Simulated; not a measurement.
DFT, PBE, plane waves, the program's default PAW files: BN, supercell, atoms displaced (from the phase in space group 160, mp-13150) (B8N8), 16 atoms. Basis and mesh were picked for this test and aren't claimed converged.

```
Quantity                                                        Value
------------------------------  -------------------------------------
cell                            7.34, 7.34, 7.34 Å; 39.9, 39.9, 39.9°
distance to the nearest atom                           1.37 to 1.45 Å
task                                                     single point
k mesh                                                          6×6×6
hamiltonian.xc                                                    pbe
kind of files                                                     paw
scf.occupations.method                                    fermi_dirac
scf.occupations.width                                         0.05 eV
output.forces                                                    true
binding of workers (--pin)                                        off
k-point pools (--kpoint-pools)                                      1
memory maximum (--max-ram)                                       8GiB
accuracy                                             medium (default)
basis.precision                                        auto (default)
basis.xc_grid                                             2 (default)
scf.mixing.algorithm                                   auto (default)
scf.mixing.preconditioner                              auto (default)
scf.convergence.dr2_threshold                   1.46314e-07 (default)
scf.lower_state_search                                light (default)
k-points after symmetry                                           112
bands at the start                                                 48
electrons                                                          64
plane waves at Γ                                                 2873
cutoff (eV)                                                       420
FFT grid                                                     36×36×50
symmetry operations                                                 1
```

One run each.

All on 4 threads. Base settings, kept where nothing else is said: scf.eigensolver.kind = auto (default), scf.eigensolver.mixed_precision = false (default), scf.eigensolver.cushion = auto (default), scf.eigensolver.full_accuracy = false (default), scf.algorithm = auto (default) (scf.eigensolver.max_subspace_factor, scf.eigensolver.real_solve not set). The settings tried:
- scf.eigensolver.kind = davidson, scf.eigensolver.cushion = true
- scf.eigensolver.kind = davidson
- scf.eigensolver.kind = davidson, scf.eigensolver.max_subspace_factor = 6
- scf.eigensolver.full_accuracy = true
- scf.eigensolver.real_solve = false
- scf.eigensolver.mixed_precision = true
- the base settings
- scf.algorithm = density_mixing
- scf.eigensolver.kind = davidson, scf.eigensolver.max_subspace_factor = 2
- scf.eigensolver.kind = davidson, scf.eigensolver.mixed_precision = true
- scf.algorithm = direct_min

Problem. Which settings need the fewest applications of H to a band, which the most, and do any fail to converge?

Solution. Fewest applications of H to a band, with those close behind: scf.eigensolver.real_solve = false (76567); the base settings (76633); scf.algorithm = density_mixing (76633). Most among those that reach the base run's result: scf.algorithm = direct_min (212521). All converged.

```
setting                                                                   applications of H to a band  SCF iterations (all cycles of the run, searches included)        end
------------------------------------------------------------------------  ---------------------------  ---------------------------------------------------------  ---------
scf.eigensolver.real_solve = false                                                              76567                                                          6  converged
the base settings                                                                               76633                                                          6  converged
scf.algorithm = density_mixing                                                                  76633                                                          6  converged
scf.eigensolver.kind = davidson, scf.eigensolver.max_subspace_factor = 6                       101651                                                          6  converged
scf.eigensolver.kind = davidson                                                                104860                                                          6  converged
scf.eigensolver.kind = davidson, scf.eigensolver.mixed_precision = true                        109186                                                          6  converged
scf.eigensolver.mixed_precision = true                                                         109186                                                          6  converged
scf.eigensolver.kind = davidson, scf.eigensolver.max_subspace_factor = 2                       112068                                                          6  converged
scf.eigensolver.kind = davidson, scf.eigensolver.cushion = true                                114569                                                          6  converged
scf.eigensolver.full_accuracy = true                                                           161741                                                          6  converged
scf.algorithm = direct_min                                                                     212521                                                          6  converged
```

An iteration's cost differs between solvers, so these counts don't give the time.

Keys are those of the program.
